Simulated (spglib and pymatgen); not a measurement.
This cell was written in a non-standard basis with a shifted origin.

```
CELL_PARAMETERS angstrom
     -2.88575     4.99827     0.00000
      0.00000     0.00000     9.65416
      5.77151     0.00000     9.65416
ATOMIC_POSITIONS crystal
  Ba 0.09688 0.81190 0.72762
  Ba 0.09688 0.31190 0.72762
  Ba 0.76355 0.22857 0.06095
  Ba 0.43021 0.39524 0.39428
  O  0.59688 0.31190 0.22762
  O  0.59688 0.31190 0.72762
  O  0.27965 0.19637 0.09315
  O  0.27965 0.74467 0.54485
  O  0.59688 0.81190 0.22762
  O  0.46242 0.87914 0.91039
  O  0.09688 0.81190 0.22762
  O  0.91411 0.87914 0.91039
  O  0.09688 0.31190 0.22762
  O  0.73134 0.74467 0.54485
  O  0.59688 0.81190 0.72762
  O  0.91411 0.42744 0.36208
  Rh 0.76355 0.59207 0.06095
  Rh 0.76355 0.86507 0.06095
  Rh 0.43021 0.75874 0.39428
  Rh 0.43021 0.03174 0.39428
```

Task: Find the space group, the conventional cell and the occupied Wyckoff positions.

Result: Hexagonal, point group 6/mmm, Pearson symbol hP20; the primitive cell holds 20 atoms. Sites, in one of the equivalent choices of origin:

Space group P6₃/mmc (No. 194); a = 5.7715 Å, b = 5.7715 Å, c = 9.6542 Å, α = 90.00°, β = 90.00°, γ = 120.00°

```tsv
atom	site	symmetry	x	y	z
Ba	2c	-6m2	0.3333	0.6667	0.2500
Ba	2a	-3m.	0.0000	0.0000	0.0000
Rh	4f	3m.	0.6667	0.3333	0.1135
O	6h	mm2	0.3655	0.1828	0.2500
O	6g	.2/m.	0.5000	0.5000	0.5000
```

Coordinates from mp-7685 of the Materials Project (computed, not measured). Worked out with spglib and pymatgen to 0.01 Å.
